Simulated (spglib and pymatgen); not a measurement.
**CuSe in Cmcm**

Space group Cmcm (No. 63); a = 3.911 Å, b = 7.035 Å, c = 17.081 Å, α = β = γ = 90.00°

```json
[
 {"atom": "Cu", "site": "8f", "symmetry": "m..", "x": "0.0000", "y": "0.6469", "z": "0.1125"},
 {"atom": "Cu", "site": "4c", "symmetry": "m2m", "x": "0.0000", "y": "0.4302", "z": "0.2500"},
 {"atom": "Se", "site": "4c", "symmetry": "m2m", "x": "0.0000", "y": "0.2453", "z": "0.7500"},
 {"atom": "Se", "site": "8f", "symmetry": "m..", "x": "0.0000", "y": "0.0192", "z": "0.5699"}
]
```

Q: Do the factor-group analysis of the Γ-point phonons.

A: Point group mmm, 12 atoms in the primitive cell, 36 modes. Γ = 6Ag + 4B1g + 2B2g + 6B3g + 2Au + 6B1u + 6B2u + 4B3u. Acoustic: B1u + B2u + B3u. IR active: 5B1u + 5B2u + 3B3u. Raman active: 6Ag + 4B1g + 2B2g + 6B3g. Silent: 2Au. (Labels as in phonopy's character tables, standard setting.)

Structure: Materials Project mp-571486, relaxed with DFT. Analysis: spglib and pymatgen, 0.01 Å.
